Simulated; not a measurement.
## BPWSeS (heterobilayer): converging the G0W0 gap

Aim: see how the G0W0 gap of BPWSeS (heterobilayer) on PBE moves with empty bands and screening cutoff, and what each rung costs.

Main program and level: unnamed code; G0W0 on PBE, plane waves, PAW; PAW set soft_1.

### Step 1. The structure

The cell holds 5 atoms: 1 W, 1 S, 1 Se, 1 B and 1 P. Cell: a = 3.211 Å, b = 3.211 Å, c = 36.600 Å, α = 90.0°, β = 90.0°, γ = 120.0°. Regions: layer 1 (WSSe), 3 atoms (1 W, 1 S and 1 Se); layer 2 (BP-hc), 2 atoms (1 B and 1 P). Vacuum lies along c.

The structure was relaxed with PBE-D3(BJ). The runs that relaxed it are not among those shown. Spin-orbit coupling is left out unless a step names it. The Coulomb interaction is cut off across the vacuum.

### Step 2. 194 empty bands, screening to 41 eV

Now the one-shot GW correction: screening in the RPA, then the self-energy of the levels asked for. This step takes PAW set soft_1 files.

Contents of input.yaml:

```yaml
crystal:
  lattice:
    - [3.2111966003, 0.0, 0.0]
    - [-1.6055983001, 2.7809778324, 0.0]
    - [0.0, 0.0, 36.6]
  atoms:
    - { symbol: W, position: [0.3333333333, 0.6666666667, 0.455213839] }
    - { symbol: S, position: [0.6666666667, 0.3333333333, 0.4973905686] }
    - { symbol: Se, position: [0.6666666667, 0.3333333333, 0.4081671141] }
    - { symbol: B, position: [0.6666666667, 0.3333333333, 0.5918328859] }
    - { symbol: P, position: [0.0, 0.0, 0.5917580891] }
  periodic: [true, true, false]
kpoints:
  mp_grid: { grid: [6, 6, 1] }
hamiltonian:
  xc: pbe
  pseudopotentials: { kind: paw, paw: { folder: soft_1 } }
scf:
  occupations: { method: fixed }
gw:
  n_empty_bands: 194
  ecut_chi: 41
  qp_bands: [v2, c2]
  qp_kpoints: band_edges
  screening: { model: contour_deformation }
```

Command:

```console
$ dft run input.yaml --threads 4 --pin off --max-ram 17510MiB --backend cpu --events-out ev --progress --plain --runs-dir out
```

Numbers of over 12 decimals in the logs are rounded to 6 here.

The program printed:

```text
Engine: dft, x86_64-unknown-linux-gnu
Pseudopotentials: kind: paw
Pseudopotential: W, paw, valence charge 14, recommended cutoff 420 eV (normal), soft_1/W.paw
Pseudopotential: S, paw, valence charge 6, recommended cutoff 420 eV (normal), soft_1/S.paw
Pseudopotential: Se, paw, valence charge 16, recommended cutoff 420 eV (normal), soft_1/Se.paw
Pseudopotential: B, paw, valence charge 3, recommended cutoff 420 eV (normal), soft_1/B.paw
Pseudopotential: P, paw, valence charge 5, recommended cutoff 420 eV (normal), soft_1/P.paw
Functional definition: PBE
  parameter kappa = 0.804
  parameter beta = 0.066725
  exchange = pbe_x(kappa = kappa, mu = beta*pi^2/3)
  correlation = pbe_c(beta = beta)
Crystal: 5 atoms, lattice volume = 326.848 Å³
Basis set: ecut = 420 eV, 6507 PW (Γ)
Bands: 27, of which v1, the nominal top of the filled ones, is band 22 counted from 1 (21 counted from 0)
Symmetry: 6 space group operations
Space group: P3m1 (ITA 156), of the structure as read, at distance tolerance 6.9e-5 Å
k-points: 7 of 36 (time reversal used)
Non-local potential: W, projectors of the file, l = 0: 3, l = 1: 2, l = 2: 2, l = 3: 1
Non-local potential: S, projectors of the file, l = 0: 2, l = 1: 2, l = 2: 1
Non-local potential: Se, projectors of the file, l = 0: 2, l = 1: 2, l = 2: 3, l = 3: 1
Non-local potential: B, projectors of the file, l = 0: 2, l = 1: 2, l = 2: 1
Non-local potential: P, projectors of the file, l = 0: 2, l = 1: 2, l = 2: 1
PAW form: soft (Blöchl's): semilocal exchange-correlation on the pseudo side does not see the compensation charge
PAW one-centre angular grid: W, 590 points (default); XC on 64 Gauss nodes
PAW one-centre angular grid: S, 110 points (default); XC on 64 Gauss nodes
PAW one-centre angular grid: Se, 590 points (default); XC on 64 Gauss nodes
PAW one-centre angular grid: B, 110 points (default); XC on 64 Gauss nodes
PAW one-centre angular grid: P, 110 points (default); XC on 64 Gauss nodes
Initial wavefunctions: pseudopotential atomic-orbital guess
Functional: x = pbe(κ = 0.804, μ = 0.219515), c = pbe(β = 0.066725)
SCF iter   1: F=—  HF=-17671.888388 eV  |F-HF|=—  |Δ(HF+E_count)|=         —  Δρ=3.03e-2  dr2=4.76e0  ethr=3.10e-3  ⟨swp⟩=7.4  Hψ=1086  notcnv=0  defer=18
preconditioner: auto → Resta (q_TF=auto, 1.953 Å⁻¹)  ε∞=2.4  [insulator: Δε(μ)=0.082 eV  Ē_g=8.915 eV  n_scr=22 (ndim 8)  ℏωp=10.5 eV  f_vac=0.699  ε∞_Penn≈2.4  vacuum switching on, ρ_ref=5.8e-3 e/Å³]
SCF iter   2: F=—  HF=-17671.227049 eV  |F-HF|=—  |Δ(HF+E_count)|=   6.61e-1  Δρ=1.50e-2  dr2=6.35e0  ethr=3.10e-3  ⟨swp⟩=5.0  Hψ=469  notcnv=0  defer=20
SCF iter   3: F=—  HF=-17671.078256 eV  |F-HF|=—  |Δ(HF+E_count)|=   1.49e-1  Δρ=1.22e-2  dr2=4.69e0  ethr=3.10e-3  ⟨swp⟩=5.1  Hψ=450  notcnv=0  defer=19
SCF iter   4: F=—  HF=-17670.745928 eV  |F-HF|=—  |Δ(HF+E_count)|=   3.32e-1  Δρ=5.71e-3  dr2=1.93e-1  ethr=3.10e-3  ⟨swp⟩=3.7  Hψ=353  notcnv=0  defer=17
SCF iter   5: F=—  HF=-17670.766221 eV  |F-HF|=—  |Δ(HF+E_count)|=   2.03e-2  Δρ=4.14e-3  dr2=1.47e-1  ethr=4.38e-4  ⟨swp⟩=4.1  Hψ=455  notcnv=0  defer=20
SCF iter   6: F=—  HF=-17670.744671 eV  |F-HF|=—  |Δ(HF+E_count)|=   2.15e-2  Δρ=1.40e-3  dr2=1.33e-2  ethr=3.34e-4  ⟨swp⟩=2.6  Hψ=276  notcnv=0  defer=21
SCF iter   7: F=—  HF=-17670.741305 eV  |F-HF|=—  |Δ(HF+E_count)|=   3.37e-3  Δρ=6.18e-4  dr2=5.13e-3  ethr=3.03e-5  ⟨swp⟩=4.1  Hψ=385  notcnv=0  defer=21
SCF iter   8: F=—  HF=-17670.741169 eV  |F-HF|=—  |Δ(HF+E_count)|=   1.36e-4  Δρ=1.84e-4  dr2=4.43e-4  ethr=1.17e-5  ⟨swp⟩=2.4  Hψ=322  notcnv=0  defer=21
SCF iter   9: F=—  HF=-17670.741153 eV  |F-HF|=—  |Δ(HF+E_count)|=   1.59e-5  Δρ=9.35e-5  dr2=8.01e-5  ethr=1.01e-6  ⟨swp⟩=3.1  Hψ=356  notcnv=0  defer=21
SCF iter  10: F=—  HF=-17670.741150 eV  |F-HF|=—  |Δ(HF+E_count)|=   2.88e-6  Δρ=6.45e-5  dr2=3.54e-5  ethr=1.82e-7  ⟨swp⟩=3.6  Hψ=383  notcnv=0  defer=21
SCF iter  11: F=—  HF=-17670.741140 eV  |F-HF|=—  |Δ(HF+E_count)|=   1.06e-5  Δρ=1.52e-5  dr2=1.74e-6  ethr=8.05e-8  ⟨swp⟩=2.7  Hψ=291  notcnv=0  defer=21
SCF iter  12: F=—  HF=-17670.741140 eV  |F-HF|=—  |Δ(HF+E_count)|=   7.93e-8  Δρ=6.90e-6  dr2=9.94e-7  ethr=3.97e-9  ⟨swp⟩=3.7  Hψ=427  notcnv=0  defer=21
SCF iter  13: F=-17670.741140 eV  HF=-17670.741140 eV  |F-HF|=2.02e-8  |Δ(HF+E_count)|=   8.33e-8  Δρ=2.70e-6  dr2=3.40e-8  ethr=2.27e-10  ⟨swp⟩=18.6  Hψ=1249  notcnv=0
SCF 1 converged in 13 iterations: F = -17670.741140 eV  dr2 = 3.40e-8
  greatest PAW one-centre occupation: 1.000 electrons in one spin orbital (limit 2), on the Se atom at site 2 (counted from 0), in its partial waves of l = 2
NSCF: frozen V_eff on 7 k-points
G₀W₀ screening: q 1/7
[... further progress lines ...]
SCF converged after 13 iterations
Free energy (F): -17670.741140 eV
Harris-Foulkes:  -17670.741140 eV  (|F-HF|=2.02e-8)
Internal energy: -17670.741140 eV  (E = F + TS)
E sigma→0 (E₀):  -17670.741140 eV
Fermi energy:    -4.886785 eV
--- Per-component energies (eV) ---
  E_band       = -1226.189498
  E_kinetic    = 757.525307
  E_local      = -130736.296804  (includes V_loc(G=0)·N_el)
  E_nonlocal   = -304.342251
  E_hartree    = 64965.417589
  E_xc         = -547.609418
  E_vxc        = -504.246508  (∫ρ·V_xc dr)
  E_paw        = -11952.451902  (= ΣΔE_a)
  E_vpaw       = -369.667068  (= ΣTr[D̂ρ^β])
  E_aug_tail   = -0.000214  (compensation charges beyond the density's cutoff)
  E_ewald      = 60147.016552
  E_smearing   = -0.000000  (= −TS)
  E_closure    = 0.000000  (closes the sum)
  Σ components = -17670.741140   (vs F -17670.741140, Δ=0.00e0)
--- Band table (eV; the first three rows and the last of 7) ---
  k-point 0: bands = [... 18 lower, -6.5406, -6.4919, -6.4919, -5.4112, -2.3168, -2.3168, -2.0650, -2.0650, ... 1 higher]
  k-point 1: bands = [... 18 lower, -7.2130, -6.9109, -6.7212, -5.6789, -3.1047, -2.5187, -2.4652, -1.6251, ... 1 higher]
  k-point 2: bands = [... 18 lower, -7.6104, -7.0533, -6.5206, -6.4035, -3.0091, -2.7758, -1.8215, -1.7010, ... 1 higher]
  k-point 6: bands = [... 18 lower, -8.6445, -7.7552, -5.3345, -4.8868, -3.9673, -3.4509, -2.2345, -1.4359, ... 1 higher]
--- G₀W₀: contour deformation, 7 samples at zero and on the imaginary axis and 2 off it, 36 q-points, 194 empty bands' worth ---
  eigenvalues of the whole cell's RPA ε∞ on this k-mesh (on a slab, of 1 + 4πα/V) = 1.2163, 6.7550, 6.7550; static W/v taken at q = 0 is 0.333102
  gw.qp_kpoints: band_edges: 6 of 7 stored k-points solved, in 1 pass; an edge of the gap read off the rows below is read off those points alone
    valence top: of the k-points left out ik 2 came nearest to being solved in a further pass, in band 22 (counted from 1, as in the quasiparticle table): it holds the edge there only if its correction is more favourable than any solved in that band by at least 1.301 eV; those differ by 0.236 eV
    conduction bottom: of the k-points left out ik 2 came nearest to being solved in a further pass, in band 23 (counted from 1, as in the quasiparticle table): it holds the edge there only if its correction is more favourable than any solved in that band by at least 0.903 eV; those differ by 0.243 eV
  `?` marks the rows in doubt; gw_qp.tsv's column doubts and the gw_qp event give each row's grounds
    ik  band        ε_KS         Σx   Σc(E_QP)       V_xc       Z   E_QP_lin       E_QP  E_QP is
     0    21     -6.4919   -19.9591     1.8459   -18.3201  0.7059    -6.2876    -6.2850  root
     0    22     -5.4112   -18.2233     1.2407   -17.1481  0.7061    -5.2473    -5.2457  root
     0    23     -2.3168   -13.8482    -3.8037   -18.3974  0.7050    -1.4781    -1.5713  root ?
     0    24     -2.3168   -13.8482    -3.8037   -18.3974  0.7050    -1.4781    -1.5713  root ?
     1    21     -6.7212   -18.1565     2.3561   -15.7805  0.7101    -6.7410    -6.7410  root
     1    22     -5.6789   -18.8083     1.4851   -17.5064  0.7031    -5.4978    -5.4958  root
     1    23     -3.1047   -12.9129    -3.4199   -16.9508  0.7129    -2.4386    -2.4868  root
     1    24     -2.5187   -14.1974    -3.5625   -18.4613  0.6996    -1.7425    -1.8175  root
     3    21     -6.2406   -18.6333     2.2654   -16.4469  0.7107    -6.1620    -6.1616  root
     3    22     -5.7358   -14.9637     1.5341   -13.3761  0.6840    -5.7894    -5.7892  root
     3    23     -3.4602    -7.2651    -3.2721   -11.0396  0.6979    -2.9266    -2.9579  root
     3    24     -2.5156   -16.6658    -4.2791   -21.7066  0.6903    -1.6487    -1.7539  root ?
     4    21     -6.7160   -18.4865     2.4190   -16.0732  0.7006    -6.7103    -6.7103  root
     4    22     -6.0011   -19.2564     1.7483   -17.6864  0.7013    -5.8246    -5.8227  root
     4    23     -3.5051   -13.2040    -3.3278   -17.1337  0.7139    -2.8595    -2.9032  root
     4    24     -2.6606   -14.4695    -3.9536   -19.1284  0.7052    -1.8740    -1.9553  root
     5    21     -6.1081   -14.7376     1.5344   -13.1337  0.6733    -6.1780    -6.1776  root
     5    22     -5.7540   -17.7947     1.4052   -16.5215  0.7008    -5.6233    -5.6220  root
     5    23     -3.0025   -12.0827    -3.4957   -16.1939  0.6980    -2.3379    -2.3869  root
     5    24     -2.8104   -10.1857    -3.6287   -14.4095  0.6859    -2.1567    -2.2155  root
     6    21     -5.3345   -18.2577     0.9851   -17.4588  0.7043    -5.1505    -5.1483  root
     6    22     -4.8868   -14.0717     0.8616   -13.1777  0.6933    -4.9192    -4.9191  root
     6    23     -3.9673    -7.7949    -3.0359   -11.3883  0.6938    -3.3685    -3.4098  root
     6    24     -3.4509   -15.6513    -3.4640   -19.8265  0.7067    -2.6627    -2.7397  root
```

It took 53 s on 4 threads of Intel Xeon Platinum 8259CL at 2.50GHz (Skylake/Cascade Lake), shared host; peak memory 2 GiB.

Reading the cycles: dr2 is the Hartree energy of the density residual (eV), the measure of convergence; HF is the Harris–Foulkes estimate of the energy, which meets the free energy F at convergence.

Numbers from this step:

```
bands summed                                 : 216
plane waves in the screening matrix          : 201
q-points in the mesh                         : 36
G0W0 gap on the mesh                         : 1.509 eV
k of the valence top                         : 0.3333, 0.3333, 0
k of the conduction bottom                   : 0.3333, 0.3333, 0
starting gap on the mesh                     : 0.9195 eV
Z at the valence top                         : 0.6933
Z at the conduction bottom                   : 0.6938
least direct G0W0 gap on the computed points : 1.509 eV
```

The gap on the mesh goes from 0.92 eV to 1.51 eV, a correction of +0.59 eV. Between the two edge states, bare exchange in place of the xc potential would open the gap by 4.49 eV, and correlation takes back 3.90 eV.

### Step 3. 482 empty bands, screening to 75 eV

Another rung: the empty bands reach about as high as the screening cutoff, so the two stay in balance.

input.yaml: that of step 2 with these lines changed.

```diff
@@ -19,5 +19,6 @@
   occupations: { method: fixed }
+  convergence: { dr2_threshold: 1.0e-10 }
 gw:
-  n_empty_bands: 194
-  ecut_chi: 41
+  n_empty_bands: 482
+  ecut_chi: 75.0
   qp_bands: [v2, c2]
```

The program printed:

```text
[...]
Crystal: 5 atoms, lattice volume = 326.848 Å³
Basis set: ecut = 420 eV, 6507 PW (Γ)
Bands: 27, of which v1, the nominal top of the filled ones, is band 22 counted from 1 (21 counted from 0)
[... 1 set-up line left out ...]
[...]
k-points: 7 of 36 (time reversal used)
[...]
SCF iter   1: F=—  HF=-17671.888388 eV  |F-HF|=—  |Δ(HF+E_count)|=         —  Δρ=3.03e-2  dr2=4.76e0  ethr=3.10e-3  ⟨swp⟩=7.4  Hψ=1086  notcnv=0  defer=18
[...]
SCF iter  17: F=-17670.741140 eV  HF=-17670.741140 eV  |F-HF|=1.13e-10  |Δ(HF+E_count)|=  4.37e-11  Δρ=5.91e-8  dr2=2.67e-11  ethr=1.00e-12  ⟨swp⟩=18.0  Hψ=1178  notcnv=0
SCF 1 converged in 17 iterations: F = -17670.741140 eV  dr2 = 2.67e-11
[...]
NSCF: frozen V_eff on 7 k-points
G₀W₀ screening: q 1/7
[... further progress lines ...]
SCF converged after 17 iterations
Free energy (F): -17670.741140 eV
[...]
Internal energy: -17670.741140 eV  (E = F + TS)
E sigma→0 (E₀):  -17670.741140 eV
Fermi energy:    -4.886746 eV
[...]
--- Band table (eV; the first three rows and the last of 7) ---
  k-point 0: bands = [... 18 lower, -6.5405, -6.4919, -6.4919, -5.4113, -2.3168, -2.3168, -2.0650, -2.0650, ... 1 higher]
  k-point 1: bands = [... 18 lower, -7.2130, -6.9110, -6.7212, -5.6789, -3.1048, -2.5188, -2.4653, -1.6252, ... 1 higher]
  k-point 2: bands = [... 18 lower, -7.6104, -7.0533, -6.5206, -6.4035, -3.0092, -2.7759, -1.8215, -1.7010, ... 1 higher]
  k-point 6: bands = [... 18 lower, -8.6446, -7.7553, -5.3345, -4.8867, -3.9673, -3.4510, -2.2346, -1.4359, ... 1 higher]
[...]
0    21     -6.4919   -19.9587     1.5265   -18.3195  0.6995    -6.6056    -6.6047  root
     0    22     -5.4113   -18.2233     0.9613   -17.1482  0.6995    -5.5259    -5.5251  root
     0    23     -2.3168   -13.8482    -4.0601   -18.3974  0.6982    -1.8023    -1.8277  root
     0    24     -2.3168   -13.8482    -4.0601   -18.3974  0.6982    -1.8023    -1.8277  root
     1    21     -6.7212   -18.1565     2.0781   -15.7805  0.7040    -7.0290    -7.0191  root
     1    22     -5.6789   -18.8084     1.1971   -17.5064  0.6962    -5.7846    -5.7839  root
     1    23     -3.1048   -12.9129    -3.6683   -16.9508  0.7068    -2.7232    -2.7352  root
     1    24     -2.5188   -14.1975    -3.8367   -18.4613  0.6924    -2.0740    -2.0917  root
[...]
6    21     -5.3345   -18.2579     0.6989   -17.4590  0.6981    -5.4353    -5.4346  root
     6    22     -4.8867   -14.0715     0.6148   -13.1775  0.6862    -5.1728    -5.1660  root
     6    23     -3.9673    -7.7949    -3.2758   -11.3883  0.6878    -3.6402    -3.6497  root
     6    24     -3.4510   -15.6513    -3.7388   -19.8266  0.6993    -2.9966    -3.0145  root
```

Run time: 3.8 min. Hardware: 4 threads; peak memory 5.1 GiB.

This step gave:

```
bands summed                                 : 504
plane waves in the screening matrix          : 471
q-points in the mesh                         : 36
G0W0 gap on the mesh                         : 1.516 eV
k of the valence top                         : 0.3333, 0.3333, 0
k of the conduction bottom                   : 0.3333, 0.3333, 0
starting gap on the mesh                     : 0.9195 eV
Z at the valence top                         : 0.6862
Z at the conduction bottom                   : 0.6878
least direct G0W0 gap on the computed points : 1.516 eV
```

Against the run with 6×6×1 mesh, 194 empty bands, screening to 41 eV, PAW set soft_1 files, the gap moves by +0.007 eV.

### Step 4. The runs together

Times are wall times on 4 threads of Intel Xeon Platinum 8259CL at 2.50GHz (Skylake/Cascade Lake), shared host, good to a factor of about two.

| mesh | files | frequency | bands summed | cutoff (eV) | start (eV) | G0W0 (eV) | time | host memory (GiB) |
| --- | --- | --- | --- | --- | --- | --- | --- | --- |
| 6×6×1 | PAW set soft_1 | contour deformation | 216 | 41 | 0.919 | 1.509 | 53 s | 2.0 |
| 6×6×1 | PAW set soft_1 | contour deformation | 504 | 75 | 0.919 | 1.516 | 3.8 min | 5.1 |

The parts of the quasiparticle energy at the two band edges (eV; QP = start + Σx + Σc − Vxc):

| run | edge | start | Σx | Σc | Vxc | Z | QP |
| --- | --- | --- | --- | --- | --- | --- | --- |
| 216 bands | valence top | -4.89 | -14.07 | 0.86 | -13.18 | 0.69 | -4.92 |
| 216 bands | conduction bottom | -3.97 | -7.79 | -3.04 | -11.39 | 0.69 | -3.41 |
| 504 bands | valence top | -4.89 | -14.07 | 0.61 | -13.18 | 0.69 | -5.17 |
| 504 bands | conduction bottom | -3.97 | -7.79 | -3.28 | -11.39 | 0.69 | -3.65 |

### Step 5. Summary of results

| Quantity | Value |
| --- | --- |
| 216 bands, 41 eV | 1.509 eV |
| 504 bands, 75 eV | 1.516 eV |
| estimated limit in bands and cutoff | 1.52 eV |
| mesh and start | 6×6×1, PBE |

**Reading.** A line in one over the bands through the two rungs gives 1.52 eV, +0.01 eV from the top rung; with two points alone it is an unchecked estimate. The rungs stand 0.01 eV (216 bands) and 0.01 eV (504 bands) from it. From 216 to 504 bands the gap moves by +0.01 eV while the time grows 4.3-fold. Σc changes by −0.25 eV at the valence top and −0.24 eV at the conduction bottom, so the levels themselves move more than the gap between them. The mesh in the plane is coarse for a sheet; gap and any exciton binding can still move on denser ones. The many-body steps are scalar-relativistic: spin-orbit coupling is not in them.

[Paths, hosts, dates, memory and timing lines, banners, echoed tables and standing remarks are left out of the program output.]

[Logs are printed without paths, hosts, clocks, repeated set-up lines and the standing remarks that a program may print on its own settings, such as how far it seeks lower states.]

[Runs of the session that timed out or met a known fault of the program may be left out.]

[Cells called generated may have been cut or substituted from an entry of the Crystallography Open Database or the Materials Project.]

[Hosts, paths, dates, database ids (printed as entryN), source tags and the programs' standing remarks are cut or masked in the printed files.]
